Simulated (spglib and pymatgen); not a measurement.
```cif
data_Li4Mg2
_chemical_formula_sum 'Li4 Mg2'
_space_group_name_H-M_alt 'P-3m1'
_space_group_IT_number 164
_space_group_name_Hall '-P 3 2"'
_cell_length_a 3.11189
_cell_length_b 3.11189
_cell_length_c 15.15057
_cell_angle_alpha 90.000
_cell_angle_beta 90.000
_cell_angle_gamma 120.000
loop_
_atom_site_label
_atom_site_type_symbol
_atom_site_symmetry_multiplicity
_atom_site_Wyckoff_symbol
_atom_site_fract_x
_atom_site_fract_y
_atom_site_fract_z
_atom_site_occupancy
Li1 Li 2 d 0.66667 0.33333 0.08375 1
Li2 Li 2 d 0.33333 0.66667 0.24848 1
Mg1 Mg 2 d 0.66667 0.33333 0.41318 1
```

Task: Compute the powder pattern for neutron radiation (λ = 1.5401 Å).

Result: Simulated powder pattern, neutron, λ = 1.5401 Å (kinematic, ideal powder, no thermal factors, coherent scattering alone; the 30 strongest lines at most, above 1 %, up to 2θ = 90°):

```
2θ (°)  I/Imax (%)                      hkl
------  ----------  -----------------------
5.83           100                   (0001)
11.67          7.6                   (0002)
23.46          2.6                   (0004)
29.44          4.4                   (0005)
33.74          9.9    (1 0 -1 1)+(0 1 -1 1)
35.31           15    (1 0 -1 2)+(0 1 -1 2)
41.06           11    (0 1 -1 4)+(1 0 -1 4)
41.68          2.0                   (0007)
44.96          5.2    (0 1 -1 5)+(1 0 -1 5)
54.30          4.8    (1 0 -1 7)+(0 1 -1 7)
59.60          6.3    (1 0 -1 8)+(0 1 -1 8)
59.67          7.2               (1 1 -2 1)
60.69          2.1               (1 1 -2 2)
64.69          2.6               (1 1 -2 4)
67.61          6.5               (1 1 -2 5)
67.99          1.1               (0 0 0 11)
70.02          3.0    (0 2 -2 1)+(2 0 -2 1)
70.96          4.8    (0 2 -2 2)+(2 0 -2 2)
71.33          4.3  (0 1 -1 10)+(1 0 -1 10)
74.68          4.3    (2 0 -2 4)+(0 2 -2 4)
75.11          4.7               (1 1 -2 7)
77.43          2.3    (2 0 -2 5)+(0 2 -2 5)
77.79          2.0  (0 1 -1 11)+(1 0 -1 11)
84.62          2.7    (0 2 -2 7)+(2 0 -2 7)
89.07          3.9    (0 2 -2 8)+(2 0 -2 8)
```

The structure is the DFT-relaxed one (GGA, GGA+U or r2SCAN) of Materials Project entry mp-1094569. Worked out with spglib and pymatgen to 0.01 Å.
